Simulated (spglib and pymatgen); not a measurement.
**TmSnPd in P-62m**

Space group P-62m (No. 189); a = b = 7.5194 Å, c = 3.8717 Å, α = β = 90.00°, γ = 120.00°

```
atom  site  symmetry       x       y       z
----  ----  --------  ------  ------  ------
Tm      3g       m2m  0.5962  0.5962  0.5000
Sn      3f       m2m  0.2623  0.2623  0.0000
Pd      2c      -6..  0.3333  0.6667  0.0000
Pd      1b      -62m  0.0000  0.0000  0.5000
```

In the conventional cell, repeated periodically, the Pd atom at (0.3333, 0.6667, 0.0000) of the first cell is replaced by Sc; no atom relaxes.

Question: Which space group has the crystal after this change?

Answer: Hexagonal, point group -6 (order 6, from 12), Pearson symbol hP9. Sites in one of the equivalent settings:

Space group P-6 (No. 174); a = b = 7.519 Å, c = 3.872 Å, α = β = 90.00°, γ = 120.00°

| atom | site | symmetry | x | y | z |
|---|---|---|---|---|---|
| Tm | 3k | m.. | 0.5962 | 0.5962 | 0.5000 |
| Sn | 3j | m.. | 0.2623 | 0.2623 | 0.0000 |
| Sc | 1c | -6.. | 0.3333 | 0.6667 | 0.0000 |
| Pd | 1e | -6.. | 0.6667 | 0.3333 | 0.0000 |
| Pd | 1b | -6.. | 0.0000 | 0.0000 | 0.5000 |

Structure: Materials Project mp-1078911, relaxed with DFT. By spglib and pymatgen, symprec 0.01 Å.
